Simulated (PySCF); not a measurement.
Gas-phase reaction: GaBr3 + HBr ⇌ GaH + 2 Br2

Method: PySCF energies plus ideal-gas RRHO corrections (1 bar). † marks an energy on the PBE0/def2-TZVP geometry and frequencies; other levels use their own. CCSD(T) freezes the core. 6-31G* has spherical d functions here. All species are closed-shell singlets. B3LYP is the form with VWN-RPA correlation. Br, Ga: all electrons, no relativistic terms. GaH: computed as isolated molecules; such fragments, hydroxides, amides, oligomers or adducts are transient or little studied in the gas. CCSD(T) isn't extrapolated to the basis-set limit; its ΔH°(298 K) is 663.6 kJ in def2-SVP and 654.0 kJ in def2-TZVPP. The harmonic model lacks anharmonicity and excited electronic states, which grow with temperature; levels with a mode under 35 cm⁻¹ are left out. Soft modes under 120 cm⁻¹ make the harmonic entropy rough for GaBr3.

ΔH° and ΔS° at 298 K: B3LYP/6-31G* 570 kJ, 131 J/K; BLYP/def2-TZVP† 544 kJ, 131 J/K; CCSD(T)/def2-TZVPP† 654 kJ, 131 J/K; HF/def2-TZVP† 651 kJ, 131 J/K.

With the heat capacities included, give log10 K (1 bar) at 500, 600, 1000, 1200, 1800 K from B3LYP/6-31G*, BLYP/def2-TZVP†, CCSD(T)/def2-TZVPP†, HF/def2-TZVP†.


| T (K) | B3LYP/6-31G* | BLYP/def2-TZVP† | CCSD(T)/def2-TZVPP† | HF/def2-TZVP† |
|---|---|---|---|---|
| 500 | -52.7 | -50.0 | -61.5 | -61.2 |
| 600 | -42.8 | -40.5 | -50.2 | -49.9 |
| 1000 | -23.1 | -21.7 | -27.5 | -27.3 |
| 1200 | -18.2 | -17.0 | -21.8 | -21.7 |
| 1800 | -10.0 | -9.2 | -12.4 | -12.3 |
